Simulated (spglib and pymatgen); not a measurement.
This cell was written in a non-standard basis with a shifted origin.

```
Pr(BRu)4
1.0
   -6.03870    -2.17095     4.02774
   -1.56186     0.64085    -9.12203
   -7.07185    -6.55260   -21.26031
B Pr Ru
16 4 16
Direct
  0.73808   0.99151   0.79935
  0.52464   0.67274   0.73894
  0.85890   0.17274   0.23894
  0.52464   0.40521   0.38565
  0.02464   0.49151   0.29935
  0.07234   0.49429   0.96509
  0.57234   0.40799   0.05139
  0.85890   0.90799   0.55139
  0.73808   0.72676   0.11180
  0.35890   0.99429   0.46509
  0.35890   0.58644   0.82524
  0.23808   0.90521   0.88565
  0.23808   0.31306   0.52550
  0.57234   0.81306   0.02550
  0.07234   0.22676   0.61180
  0.02464   0.08644   0.32524
  0.04849   0.32475   0.80037
  0.54849   0.57475   0.55037
  0.04849   0.82475   0.30037
  0.54849   0.07475   0.05037
  0.07714   0.16564   0.72796
  0.80866   0.23386   0.12278
  0.01984   0.86020   0.49644
  0.07714   0.56981   0.84413
  0.28832   0.53930   0.35430
  0.80866   0.69615   0.71779
  0.51984   0.32969   0.50661
  0.78832   0.66564   0.22796
  0.30866   0.06981   0.34413
  0.01984   0.70335   0.13295
  0.28832   0.82969   0.00661
  0.51984   0.73386   0.62278
  0.78832   0.20335   0.63295
  0.57714   0.03930   0.85430
  0.30866   0.36020   0.99644
  0.57714   0.19615   0.21779
```

Reduce this cell to its standard setting and name the space group.

Tetragonal, point group 4/mmm, Pearson symbol tI72; the primitive cell holds 36 atoms. Sites, in one of the equivalent choices of origin:

Space group I4₁/acd, origin choice 1 (No. 142); a = 7.5764 Å, b = 7.5764 Å, c = 15.1474 Å, α = 90.00°, β = 90.00°, γ = 90.00°

```json
[
 {"atom": "Pr", "site": "8b", "symmetry": "2.22", "x": "0.0000", "y": "0.0000", "z": "0.2500"},
 {"atom": "B", "site": "32g", "symmetry": "1", "x": "0.1671", "y": "0.1433", "z": "0.0818"},
 {"atom": "Ru", "site": "32g", "symmetry": "1", "x": "0.1158", "y": "0.3556", "z": "0.1882"}
]
```

Structure: Materials Project mp-1200756, relaxed with DFT. (spglib and pymatgen; tolerance 0.01 Å.)
